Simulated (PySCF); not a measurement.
Gas-phase reaction: 2 SiCl₃F + Cl₂ ⇌ 2 SiCl₄ + F₂

Method: PySCF energies (xtb for GFN2) plus ideal-gas RRHO corrections (1 bar). † marks an energy on the PBE0/def2-TZVP geometry and frequencies; other levels use their own. 6-31G* has spherical d functions here. All species are closed-shell singlets. B3LYP is the form with VWN-RPA correlation.

B3LYP/6-31G* gives ΔH°(298 K) = 449 kJ.

Question: What do HF/6-31G*, ωB97X-V/def2-TZVP†, GFN2-xTB give?

Answer: HF/6-31G*: 491 kJ; ωB97X-V/def2-TZVP†: 453 kJ; GFN2-xTB: 411 kJ. For scale, ΔH°(298 K) is 449 kJ at this level, 458 kJ at ωB97M-V/def2-TZVP†, and runs from 392 to 519 kJ over the 20 levels computed († marks an energy on the PBE0/def2-TZVP geometry).
